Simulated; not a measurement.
Pair distribution function (total) of Si (diamond structure), cell Si64, begun in the crystal structure [in the run: it stayed crystalline; mean temperature 830 K (target 840 K); density 2.19 g/cm³, volume +6 % from the start crystal's; mean pressure -1.5 GPa against a target of 0; Γ point only, which a denser mesh shifts by -0.5 GPa in pressure and 0.04 eV/Å in forces], from MD at 830 K. Level of theory: PBE (plane waves, PAW). Volume per atom 21.31 Å³, mean pressure -1.5 GPa.

```csv
r (Å),g(r)
1.50,0.00
1.54,0.00
1.58,0.00
1.62,0.00
1.66,0.00
1.70,0.00
1.74,0.00
1.78,0.00
1.82,0.00
1.86,0.00
1.90,0.00
1.94,0.00
1.98,0.00
2.02,0.00
2.06,0.00
2.10,0.00
2.14,0.08
2.18,0.31
2.22,0.85
2.26,1.79
2.30,3.19
2.34,4.23
2.38,4.61
2.42,4.44
2.46,3.66
2.50,2.58
2.54,1.68
2.58,0.93
2.62,0.48
2.66,0.27
2.70,0.13
2.74,0.06
2.78,0.02
2.82,0.01
2.86,0.00
2.90,0.00
2.94,0.00
2.98,0.00
3.02,0.00
3.06,0.00
3.10,0.00
3.14,0.00
3.18,0.00
3.22,0.00
3.26,0.00
3.30,0.00
3.34,0.00
3.38,0.01
3.42,0.02
3.46,0.04
3.50,0.07
3.54,0.16
3.58,0.27
3.62,0.45
3.66,0.79
3.70,1.18
3.74,1.74
3.78,2.26
3.82,2.94
3.86,3.39
3.90,3.54
3.94,3.54
3.98,3.20
4.02,2.89
4.06,2.24
4.10,1.68
4.14,1.17
4.18,0.86
4.22,0.62
4.26,0.57
4.30,0.60
4.34,0.79
4.38,1.04
4.42,1.35
4.46,1.67
4.50,2.03
4.54,2.21
4.58,2.31
4.62,2.27
4.66,2.13
4.70,1.88
4.74,1.57
4.78,1.22
4.82,0.94
4.86,0.63
4.90,0.41
4.94,0.25
4.98,0.14
5.02,0.09
5.06,0.06
```

From these data, give where the first shell ends and the number of neighbours in it.

g is nil from 2.9 to 3.3 Å, so any cut there serves; 4.0 neighbours in the shell, from n = 4πρ∫r²g(r)dr.
